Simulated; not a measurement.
# A defect in a wire: armchair graphene nanoribbon (N = 6, H edges), B and B in place of neighbours C and C

Wanted: the relaxed defect and the transmission past it, beside the channels of the perfect wire.

Calculated with an electronic-structure code; DFT PBE, plane waves, PAW; relaxation of a wire's period, in the first sound run; inputs show where later runs differ.

**1. Starting point**

The cell holds 16 atoms: 12 C and 4 H. Cell: a = 15.002 Å, b = 7.000 Å, c = 4.260 Å, α = 90.0°, β = 90.0°, γ = 90.0°. Vacuum lies along a and b. The structure's axis is c.

**2. The relaxed wire**

Band widths follow the bond lengths, so the wire is relaxed first. The atoms and the third cell vector are free; the box across stays fixed as vacuum. A Fermi-Dirac smearing is set since the result may be a metal. The pressure printed is a third of the stress's trace over the whole box, vacuum included; only the stress along the axis is relaxed.

input.yaml reads:

```yaml
crystal:
  lattice:
    - [15.002, 0.0, 0.0]
    - [0.0, 7.0, 0.0]
    - [0.0, 0.0, 4.26]
  atoms:
    - { symbol: C, position: [0.295070469, 0.5, 0.0] }
    - { symbol: C, position: [0.459016086, 0.5, 0.0] }
    - { symbol: C, position: [0.622961703, 0.5, 0.0] }
    - { symbol: C, position: [0.295070469, 0.5, 0.333333333] }
    - { symbol: C, position: [0.459016086, 0.5, 0.333333333] }
    - { symbol: C, position: [0.622961703, 0.5, 0.333333333] }
    - { symbol: H, position: [0.766702755, 0.5, 0.374413146] }
    - { symbol: H, position: [0.233302226, 0.5, 0.458920188] }
    - { symbol: C, position: [0.377043278, 0.5, 0.5] }
    - { symbol: C, position: [0.540988895, 0.5, 0.5] }
    - { symbol: C, position: [0.704934512, 0.5, 0.5] }
    - { symbol: C, position: [0.377043278, 0.5, 0.833333333] }
    - { symbol: C, position: [0.540988895, 0.5, 0.833333333] }
    - { symbol: C, position: [0.704934512, 0.5, 0.833333333] }
    - { symbol: H, position: [0.233302226, 0.5, 0.874413146] }
    - { symbol: H, position: [0.766702755, 0.5, 0.958920188] }
kpoints:
  mp_grid: { grid: [1, 1, 19] }
scf:
  occupations: { method: fermi_dirac, width: 0.05 }
hamiltonian:
  xc: pbe
relax:
  cell: { fix: [a, b, alpha, beta, gamma] }
  max_steps: 60
```

Launch:

```
dft run input.yaml --threads 4 --pin off --max-ram 16384MiB --backend cpu --events-out ev --progress --plain --runs-dir out
```

Numbers of over 12 decimals in the logs are rounded to 6 here.

The program printed:

```text
Engine: dft, aarch64-unknown-linux-gnu
Pseudopotentials: kind: paw
Pseudopotential: C, paw, valence charge 4, recommended cutoff 420 eV (normal), C.paw
Pseudopotential: H, paw, valence charge 1, recommended cutoff 420 eV (normal), H.paw
Functional definition: PBE
  parameter kappa = 0.804
  parameter beta = 0.066725
  exchange = pbe_x(kappa = kappa, mu = beta*pi^2/3)
  correlation = pbe_c(beta = beta)
Crystal: 16 atoms, lattice volume = 447.360 Å³
Basis set: ecut = 420 eV, 8735 PW (Γ), exchange–correlation on 216×96×60 points (8 copies of the dense FFT grid, shifted against one another)
Bands: 42, of which v1, the nominal top of the filled ones, is band 26 counted from 1 (25 counted from 0)
Symmetry: 8 space group operations
Space group: Pmma (ITA 51), of the structure as read, at distance tolerance 7.6e-5 Å
k-points: 10 of 19
Non-local potential: C, projectors of the file, l = 0: 2, l = 1: 2, l = 2: 1
Non-local potential: H, projectors of the file, l = 0: 2, l = 1: 1
PAW form: soft (Blöchl's): semilocal exchange-correlation on the pseudo side does not see the compensation charge
PAW one-centre angular grid: C, 110 points (default); XC on 64 Gauss nodes
PAW one-centre angular grid: H, 110 points (default); XC on 64 Gauss nodes
Initial density: superposition of atomic densities (neutral atoms: chi_scale 0, normalization atom), corrected by the library's trained network
Initial wavefunctions: pseudopotential atomic-orbital guess
Functional: x = pbe(κ = 0.804, μ = 0.219515), c = pbe(β = 0.066725)
SCF iter   1: F=—  HF=-3074.349757 eV  |F-HF|=—  |Δ(HF+E_count)|=         —  Δρ=2.51e-3  dr2=1.08e-1  ethr=1.77e-3  ⟨swp⟩=9.4  Hψ=2466  notcnv=0  defer=61
preconditioner: auto → Resta (q_TF=auto, 1.906 Å⁻¹)  ε∞=1.8  [insulator: Δε(μ)=0.949 eV  Ē_g=13.966 eV  σ=0.050 eV  W_gap=1.00  n_scr=54 (ndim 8)  ℏωp=12.7 eV  f_vac=0.642  D(μ)=0.00/eV (n_scr^D=0)  ε∞_Penn≈1.8  vacuum switching on, ρ_ref=1.4e-2 e/Å³]
SCF iter   2: F=—  HF=-3074.329633 eV  |F-HF|=—  |Δ(HF+E_count)|=   2.01e-2  Δρ=2.06e-3  dr2=3.04e-2  ethr=2.08e-4  ⟨swp⟩=2.6  Hψ=709  notcnv=0  defer=92
SCF iter   3: F=—  HF=-3074.324548 eV  |F-HF|=—  |Δ(HF+E_count)|=   5.09e-3  Δρ=8.66e-4  dr2=3.66e-3  ethr=5.84e-5  ⟨swp⟩=2.0  Hψ=544  notcnv=0  defer=92
SCF iter   4: F=—  HF=-3074.325129 eV  |F-HF|=—  |Δ(HF+E_count)|=   5.81e-4  Δρ=2.51e-4  dr2=2.75e-4  ethr=7.04e-6  ⟨swp⟩=2.4  Hψ=614  notcnv=0  defer=92
SCF iter   5: F=—  HF=-3074.325425 eV  |F-HF|=—  |Δ(HF+E_count)|=   2.95e-4  Δρ=6.89e-5  dr2=2.03e-5  ethr=5.29e-7  ⟨swp⟩=2.2  Hψ=611  notcnv=0  defer=92
SCF iter   6: F=—  HF=-3074.325571 eV  |F-HF|=—  |Δ(HF+E_count)|=   1.46e-4  Δρ=2.25e-5  dr2=1.78e-6  ethr=3.90e-8  ⟨swp⟩=2.0  Hψ=693  notcnv=0  defer=92
SCF iter   7: F=-3074.325572 eV  HF=-3074.325571 eV  |F-HF|=9.00e-8  |Δ(HF+E_count)|=   2.86e-7  Δρ=4.54e-6  dr2=4.85e-8  ethr=1.92e-10  ⟨swp⟩=3.5  Hψ=1570  notcnv=0
SCF 1 converged in 7 iterations: F = -3074.325572 eV  dr2 = 4.85e-8
  greatest PAW one-centre occupation: 0.674 electrons in one spin orbital (limit 2), on the C atom at site 12 (counted from 0), in its partial waves of l = 0
relax step   1: F+E_penalty+E_count = -3074.32557155 eV  Δ(F+E_penalty+E_count) = +0.000e0 eV  max|allowed force component| = 2.219e0 eV/Å  Δτ_max = 0.0000 Å  P = +0.413 GPa  Ω = 447.360 Å³  fix = [a, b, alpha, beta, gamma]  reactions: a -0.037, b +0.099 GPa  (7 SCF iters, dr2 threshold 1.00e-7 eV, accepted)
Crystal: 16 atoms, lattice volume = 451.996 Å³
Basis set: ecut = 420 eV, 8807 PW (Γ), exchange–correlation on 216×96×60 points (8 copies of the dense FFT grid, shifted against one another)
Initial density: handed on by an earlier stage of this run
Initial wavefunctions: those handed on with the density
iter 1 solved again at ethr=1.72e-4 eV; its pass at ethr=3.10e-3 eV (dr2=8.96e-2 eV) is discarded
SCF iter   1: F=—  HF=-3074.557398 eV  |F-HF|=—  |Δ(HF+E_count)|=         —  Δρ=5.33e-3  dr2=9.40e-2  ethr=1.72e-4  ⟨swp⟩=4.4  Hψ=1881  notcnv=0
preconditioner: auto → Resta (q_TF=auto, 1.903 Å⁻¹)  ε∞=1.8  [insulator: Δε(μ)=1.049 eV  Ē_g=13.717 eV  σ=0.050 eV  W_gap=1.00  n_scr=54 (ndim 8)  ℏωp=12.6 eV  f_vac=0.649  D(μ)=0.00/eV (n_scr^D=0)  ε∞_Penn≈1.8  vacuum switching on, ρ_ref=1.4e-2 e/Å³]
SCF iter   2: F=—  HF=-3074.536433 eV  |F-HF|=—  |Δ(HF+E_count)|=   2.10e-2  Δρ=2.25e-3  dr2=1.46e-2  ethr=1.72e-4  ⟨swp⟩=2.2  Hψ=782  notcnv=0
SCF iter   3: F=—  HF=-3074.535134 eV  |F-HF|=—  |Δ(HF+E_count)|=   1.30e-3  Δρ=1.01e-3  dr2=3.41e-3  ethr=2.80e-5  ⟨swp⟩=2.5  Hψ=690  notcnv=0
SCF iter   4: F=—  HF=-3074.534939 eV  |F-HF|=—  |Δ(HF+E_count)|=   1.95e-4  Δρ=3.07e-4  dr2=3.08e-4  ethr=6.56e-6  ⟨swp⟩=2.3  Hψ=599  notcnv=0
SCF iter   5: F=—  HF=-3074.535112 eV  |F-HF|=—  |Δ(HF+E_count)|=   1.73e-4  Δρ=7.92e-5  dr2=2.52e-5  ethr=5.92e-7  ⟨swp⟩=2.1  Hψ=617  notcnv=0
SCF iter   6: F=-3074.535115 eV  HF=-3074.535114 eV  |F-HF|=4.72e-7  |Δ(HF+E_count)|=   2.73e-6  Δρ=1.97e-5  dr2=1.36e-6  ethr=3.08e-9  ⟨swp⟩=3.8  Hψ=1655  notcnv=0
SCF 2 converged in 6 iterations: F = -3074.535115 eV  dr2 = 1.36e-6
  greatest PAW one-centre occupation: 0.675 electrons in one spin orbital (limit 2), on the C atom at site 13 (counted from 0), in its partial waves of l = 0
relax step   2: F+E_penalty+E_count = -3074.53511496 eV  Δ(F+E_penalty+E_count) = -2.095e-1 eV  max|allowed force component| = 5.990e-1 eV/Å  Δτ_max = 0.0490 Å  P = +0.109 GPa  Ω = 451.996 Å³  energy of the carried Pulay correction = -4.346e-3 eV  fix = [a, b, alpha, beta, gamma]  reactions: a +0.184, b +0.087 GPa  (6 SCF iters, dr2 threshold 1.60e-6 eV, accepted)
Crystal: 16 atoms, lattice volume = 452.640 Å³
Basis set: ecut = 420 eV, 8831 PW (Γ), exchange–correlation on 216×96×60 points (8 copies of the dense FFT grid, shifted against one another)
iter 1 solved again at ethr=1.90e-5 eV; its pass at ethr=3.10e-3 eV (dr2=9.88e-3 eV) is discarded
SCF iter   1: F=—  HF=-3074.555135 eV  |F-HF|=—  |Δ(HF+E_count)|=         —  Δρ=1.72e-3  dr2=1.04e-2  ethr=1.90e-5  ⟨swp⟩=2.3  Hψ=1638  notcnv=0
preconditioner: auto → Resta (q_TF=auto, 1.902 Å⁻¹)  ε∞=1.8  [insulator: Δε(μ)=1.088 eV  Ē_g=13.722 eV  σ=0.050 eV  W_gap=1.00  n_scr=54 (ndim 8)  ℏωp=12.6 eV  f_vac=0.647  D(μ)=0.00/eV (n_scr^D=0)  ε∞_Penn≈1.8  vacuum switching on, ρ_ref=1.4e-2 e/Å³]
SCF iter   2: F=—  HF=-3074.552538 eV  |F-HF|=—  |Δ(HF+E_count)|=   2.60e-3  Δρ=7.12e-4  dr2=1.68e-3  ethr=1.90e-5  ⟨swp⟩=2.0  Hψ=608  notcnv=0
SCF iter   3: F=—  HF=-3074.552315 eV  |F-HF|=—  |Δ(HF+E_count)|=   2.23e-4  Δρ=3.32e-4  dr2=4.23e-4  ethr=3.24e-6  ⟨swp⟩=2.3  Hψ=647  notcnv=0
SCF iter   4: F=—  HF=-3074.552425 eV  |F-HF|=—  |Δ(HF+E_count)|=   1.10e-4  Δρ=8.54e-5  dr2=2.10e-5  ethr=8.13e-7  ⟨swp⟩=2.1  Hψ=597  notcnv=0
SCF iter   5: F=—  HF=-3074.552428 eV  |F-HF|=—  |Δ(HF+E_count)|=   2.63e-6  Δρ=2.14e-5  dr2=1.99e-6  ethr=4.04e-8  ⟨swp⟩=2.2  Hψ=647  notcnv=0
SCF iter   6: F=-3074.552428 eV  HF=-3074.552428 eV  |F-HF|=1.21e-8  |Δ(HF+E_count)|=   1.11e-7  Δρ=6.46e-6  dr2=1.46e-7  ethr=3.08e-9  ⟨swp⟩=5.0  Hψ=1321  notcnv=0
SCF 3 converged in 6 iterations: F = -3074.552428 eV  dr2 = 1.46e-7
  greatest PAW one-centre occupation: 0.677 electrons in one spin orbital (limit 2), on the C atom at site 13 (counted from 0), in its partial waves of l = 0
relax step   3: F+E_penalty+E_count = -3074.55242806 eV  Δ(F+E_penalty+E_count) = -1.731e-2 eV  max|allowed force component| = 8.162e-2 eV/Å  Δτ_max = 0.0129 Å  P = +0.067 GPa  Ω = 452.640 Å³  energy of the carried Pulay correction = -4.946e-3 eV  fix = [a, b, alpha, beta, gamma]  reactions: a -0.035, b +0.085 GPa  (6 SCF iters, dr2 threshold 1.60e-6 eV, accepted)
[...]
relax step   4: F+E_penalty+E_count = -3074.55266517 eV  Δ(F+E_penalty+E_count) = -2.371e-4 eV  max|allowed force component| = 3.281e-2 eV/Å  Δτ_max = 0.0013 Å  P = +0.026 GPa  Ω = 452.821 Å³  energy of the carried Pulay correction = -5.115e-3 eV  fix = [a, b, alpha, beta, gamma]  reactions: a -0.013, b +0.085 GPa  (4 SCF iters, dr2 threshold 4.16e-7 eV, accepted)
[...]
relax step   5: F+E_penalty+E_count = -3074.55271765 eV  Δ(F+E_penalty+E_count) = -5.249e-5 eV  max|allowed force component| = 3.434e-3 eV/Å  Δτ_max = 0.0006 Å  P = +0.032 GPa  Ω = 452.801 Å³  energy of the carried Pulay correction = -5.096e-3 eV  fix = [a, b, alpha, beta, gamma]  reactions: a +0.007, b +0.085 GPa  (4 SCF iters, dr2 threshold 6.73e-8 eV, accepted)
Initial wavefunctions: pseudopotential atomic-orbital guess (no wavefunctions were taken with the density)
iter 1 solved again at ethr=4.58e-7 eV; its pass at ethr=3.10e-3 eV (dr2=2.38e-4 eV) is discarded
SCF iter   1: F=—  HF=-3074.556679 eV  |F-HF|=—  |Δ(HF+E_count)|=         —  Δρ=6.59e-5  dr2=1.48e-6  ethr=4.58e-7  ⟨swp⟩=9.2  Hψ=4330  notcnv=0  defer=4
preconditioner: auto → Resta (q_TF=auto, 1.902 Å⁻¹)  ε∞=1.8  [insulator: Δε(μ)=1.113 eV  Ē_g=13.728 eV  σ=0.050 eV  W_gap=1.00  n_scr=54 (ndim 8)  ℏωp=12.6 eV  f_vac=0.648  D(μ)=0.00/eV (n_scr^D=0)  ε∞_Penn≈1.8  vacuum switching on, ρ_ref=1.4e-2 e/Å³]
SCF iter   2: F=—  HF=-3074.557607 eV  |F-HF|=—  |Δ(HF+E_count)|=   9.28e-4  Δρ=3.34e-5  dr2=3.68e-7  ethr=2.85e-9  ⟨swp⟩=2.9  Hψ=770  notcnv=0  defer=6
SCF iter   3: F=—  HF=-3074.557982 eV  |F-HF|=—  |Δ(HF+E_count)|=   3.74e-4  Δρ=3.71e-6  dr2=5.53e-8  ethr=7.07e-10  ⟨swp⟩=2.0  Hψ=744  notcnv=0  defer=8
SCF iter   4: F=—  HF=-3074.557989 eV  |F-HF|=—  |Δ(HF+E_count)|=   7.57e-6  Δρ=1.21e-6  dr2=8.63e-9  ethr=1.06e-10  ⟨swp⟩=2.0  Hψ=545  notcnv=0  defer=8
SCF iter   5: F=—  HF=-3074.557989 eV  |F-HF|=—  |Δ(HF+E_count)|=   6.63e-8  Δρ=5.16e-7  dr2=8.30e-10  ethr=1.66e-11  ⟨swp⟩=2.0  Hψ=529  notcnv=0  defer=8
SCF iter   6: F=-3074.557989 eV  HF=-3074.557989 eV  |F-HF|=6.28e-11  |Δ(HF+E_count)|=   5.35e-9  Δρ=1.43e-7  dr2=1.07e-10  ethr=1.00e-12  ⟨swp⟩=5.0  Hψ=1438  notcnv=0
SCF 6 converged in 6 iterations: F = -3074.557989 eV  dr2 = 1.07e-10
relax step   6: F+E_penalty+E_count = -3074.55798928 eV  Δ(F+E_penalty+E_count) = -5.272e-3 eV  max|allowed force component| = 2.805e-3 eV/Å  Δτ_max = 0.0000 Å  P = +0.046 GPa  Ω = 452.801 Å³  fix = [a, b, alpha, beta, gamma]  reactions: a +0.008, b +0.109 GPa  stress off target by 2.31e-2 GPa on what of the cell is left free  SCF on the basis re-selected at this cell (its energy is not comparable with the rows above)  (6 SCF iters)
basis re-selected at this cell: Δ(F+E_penalty+E_count) = -5.272e-3 eV, ΔP = +0.014 GPa vs the last step (what re-selecting the basis moved, of the pressure what is left beyond the Pulay correction that the steps carried, after the strain that the cell walked since its last selection, with what the two solves' SCF thresholds leave and, on support functions, any second-order correction that the steps lacked; it is no m [...]
SCF converged after 6 iterations
Free energy (F): -3074.557989 eV
Harris-Foulkes:  -3074.557989 eV  (|F-HF|=6.28e-11)
Internal energy: -3074.557987 eV  (E = F + TS)
E sigma→0 (E₀):  -3074.557988 eV
Entropy (-TS):   -0.000002 eV (-0.000 meV/atom)
Fermi energy:    -1.155890 eV
--- Per-component energies (eV) ---
  E_band       = -517.247382
  E_kinetic    = 1142.178901
  E_local      = -9699.735206  (includes V_loc(G=0)·N_el)
  E_nonlocal   = 334.701175
  E_hartree    = 4273.534453
  E_xc         = -610.394581
  E_vxc        = -757.151062  (∫ρ·V_xc dr)
  E_paw        = -1194.290697  (= ΣΔE_a)
  E_vpaw       = -84.304786  (= ΣTr[D̂ρ^β])
  E_aug_tail   = -0.005428  (compensation charges beyond the density's cutoff)
  E_ewald      = 2679.453395
  E_smearing   = -0.000002  (= −TS)
  E_closure    = -0.000000  (closes the sum)
  Σ components = -3074.557989   (vs F -3074.557989, Δ=0.00e0)
--- Forces (eV/Å), atoms counted from 1 ---
  atom   1  C      0.00138724    -0.00000000    -0.00280466
  atom   2  C     -0.00084978     0.00000000    -0.00098740
  atom   3  C     -0.00084859     0.00000000     0.00232381
  atom   4  C      0.00138724     0.00000000     0.00280466
  atom   5  C     -0.00084978     0.00000000     0.00098740
  atom   6  C     -0.00084859    -0.00000000    -0.00232381
  atom   7  H      0.00240445     0.00000000    -0.00062664
  atom   8  H     -0.00240445     0.00000000     0.00062664
  atom   9  C      0.00084859    -0.00000000     0.00232381
  atom  10  C      0.00084978     0.00000000    -0.00098740
  atom  11  C     -0.00138724    -0.00000000    -0.00280466
  atom  12  C      0.00084859     0.00000000    -0.00232381
  atom  13  C      0.00084978     0.00000000     0.00098740
  atom  14  C     -0.00138724     0.00000000     0.00280466
  atom  15  H     -0.00240445     0.00000000    -0.00062664
  atom  16  H      0.00240445     0.00000000     0.00062664
  max |Σ_I F_I| component: 1.73e-18 eV/Å
--- Stress (GPa, compression-positive) ---
        0.007560       0.000000       0.000000
        0.000000       0.108640       0.000000
        0.000000       0.000000       0.023138
  P = ⅓ Tr σ = 0.0464 GPa (0.464 kbar)
--- Relaxed structure (5 steps of the walk, 5 accepted, 1 SCFs on fresh bases) ---
  F+E_penalty+E_count = -3074.55798928 eV   max|allowed force component| = 2.805e-3 eV/Å   (the final SCF, on the basis selected at the relaxed cell)
  cell:  # Å, volume = 452.8012 Å³
    - [15.002, 0.0, 0.0]
    - [0.0, 7.0, 0.0]
    - [0.0, 0.0, 4.311817]
  atoms:
    - { symbol: C, position: [0.296865, 0.5, 0.00707722] }
    - { symbol: C, position: [0.458617, 0.5, 0.000435019] }
    - { symbol: C, position: [0.623195, 0.5, -0.0016888] }
    - { symbol: C, position: [0.296865, 0.5, 0.326256] }
    - { symbol: C, position: [0.458617, 0.5, 0.332898] }
    - { symbol: C, position: [0.623195, 0.5, 0.335022] }
    - { symbol: H, position: [0.767086, 0.5, 0.388178] }
    - { symbol: H, position: [0.232914, 0.5, 0.445155] }
    - { symbol: C, position: [0.376805, 0.5, 0.498311] }
    - { symbol: C, position: [0.541383, 0.5, 0.500435] }
    - { symbol: C, position: [0.703135, 0.5, 0.507077] }
    - { symbol: C, position: [0.376805, 0.5, 0.835022] }
    - { symbol: C, position: [0.541383, 0.5, 0.832898] }
    - { symbol: C, position: [0.703135, 0.5, 0.826256] }
    - { symbol: H, position: [0.232914, 0.5, 0.888178] }
    - { symbol: H, position: [0.767086, 0.5, 0.945155] }
```

Elapsed: 17 s, on 4 threads of Arm Neoverse V1, shared host; peak memory 0.87 GiB.

The steps of the relaxation:

| step | energy less that of the first step (eV) | largest force component (eV/Å) | pressure (GPa) | volume (Å³) |
| --- | --- | --- | --- | --- |
| 1 | 0.0000 | 2.2187 | 0.41 | 447.36 |
| 2 | -0.2095 | 0.5990 | 0.11 | 452.00 |
| 3 | -0.2269 | 0.0816 | 0.07 | 452.64 |
| 4 | -0.2271 | 0.0328 | 0.03 | 452.82 |
| 5 | -0.2271 | 0.0034 | 0.03 | 452.80 |
| 6* | -0.2324 | 0.0028 | 0.05 | 452.80 |

Relaxation steps marked * repeat the geometry before them on a plane-wave basis chosen anew for their cell, so energy and pressure can jump there.

Forces are held to the 8 operations that the run works with; a distortion that breaks them can't arise in this run.

```csv
cell as run,before,after,change
c (Å),4.260,4.312,+1.2 %
```

The atoms that moved most (Å, along periodic axes as changes of fractional coordinates times the final cell, across vacuum about the mean position):

| atom | dx | dy | dz | length |
| --- | --- | --- | --- | --- |
| H8 | -0.006 | 0.000 | -0.059 | 0.060 |
| H16 | 0.006 | 0.000 | -0.059 | 0.060 |
| H15 | -0.006 | 0.000 | 0.059 | 0.060 |
| H7 | 0.006 | 0.000 | 0.059 | 0.060 |
| C1 | 0.027 | 0.000 | 0.031 | 0.041 |
| C11 | -0.027 | 0.000 | 0.031 | 0.041 |
| C4 | 0.027 | 0.000 | -0.031 | 0.041 |
| C14 | -0.027 | 0.000 | -0.031 | 0.041 |

Numbers from this step:

```yaml
cell_length_along_the_wire: 4.312 Å
```

The cell's length comes to 4.312 Å with spin left out.

[end of part 1 of 4]

[Logs are printed without paths, hosts, clocks, repeated set-up lines and the standing remarks that a program may print on its own settings, such as how far it seeks lower states.]

[Hosts, paths, dates, database ids (printed as entryN), source tags and the programs' standing remarks are cut or masked in the printed files.]
